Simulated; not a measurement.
Input file for the program: R-CCSD(T)/cc-pVDZ on CH3GeNO (SMILES O=C=[N][GeH3]), a point of a torsion scan. The run froze 17 orbitals, filled d shells among them.

Input for the program:
```yaml
crystal:
  periodic: [false, false, false]
  atoms:
    - {symbol: O, position_ang: [3.03878199, -0.04084909, 0.09781686]}
    - {symbol: C, position_ang: [1.88387671, -0.03797231, 0.05652342]}
    - {symbol: N, position_ang: [0.69758740, -0.04671518, 0.00262703]}
    - {symbol: Ge, position_ang: [-1.08296751, 0.02399977, 0.00346454]}
    - {symbol: H, position_ang: [-1.44660282, 1.41893981, -0.38425205]}
    - {symbol: H, position_ang: [-1.51469856, -0.31763511, 1.39101810]}
    - {symbol: H, position_ang: [-1.52549435, -0.98606993, -1.00158093]}
basis:
  gaussian:
    orbitals: cc-pVDZ
magnetization: {spin_polarized: false}
correlation: {method: ccsd_t, electrons: outside_noble_gas}
scf: {lower_state_search: off}
```

Output:

```
WARN dft: RAYON_NUM_THREADS=1 ignored (pool sized by the plan → 1); use --threads N
Functional definition: HF
these checks for a lower state are left out or cut short: stability, starts, cluster_reference, orbital_swaps, neighbouring_geometries, increment
integrals: 0.08 GiB planned
853 factors; integrals over basis functions are off by at most 1.1e-3 eV
mean field: 0.24 GiB planned
mean field evaluation 1: about -61067.8754 eV, gradient 3.4e1 eV
mean field evaluation 2: about -61067.9540 eV, gradient 3.4e1 eV
mean field evaluation 4: about -61070.3162 eV, gradient 3.0e0 eV
mean field evaluation 8: about -61070.3468 eV, gradient 1.8e-4 eV
mean field -61070.34679989 eV, -2244.2938499282 hartree, gradient 4.4e-6 eV, S^2 0.000000; 0 other end points of the search recorded, 0 dependent functions left out
17 core orbitals not correlated
reference -61070.34679989 eV, -2244.2938499282 hartree; 11, 11 occupied and 56, 56 virtual orbitals, 853 factors
second order -15.03339208 eV of doubles, -0.00000000 eV of singles
coupled cluster: 0.19 GiB planned
cycle   1  -14.98028129 eV  change    5.3e-2 eV  update   1.2e-1
cycle   2  -15.49345829 eV  change   -5.1e-1 eV  update   3.8e-2
cycle   3  -15.62875240 eV  change   -1.4e-1 eV  update   1.8e-2
cycle   4  -15.62110490 eV  change    7.6e-3 eV  update   3.5e-3
cycle   5  -15.61933733 eV  change    1.8e-3 eV  update   1.4e-3
cycle   6  -15.61996176 eV  change   -6.2e-4 eV  update   3.6e-4
cycle   7  -15.61979746 eV  change    1.6e-4 eV  update   1.0e-4
cycle   8  -15.61976761 eV  change    3.0e-5 eV  update   2.5e-5
cycle   9  -15.61977474 eV  change   -7.1e-6 eV  update   8.6e-6
perturbative correction -0.56025401 eV, -0.0205889551 hartree
Total energy: -61086.52682864 eV, -2244.8884550176 hartree
Checks for a lower state left out: stability, starts, cluster_reference, orbital_swaps, neighbouring_geometries, increment
```

The calculation finished and met its thresholds.

Cost: roughly 2.7 core-seconds.
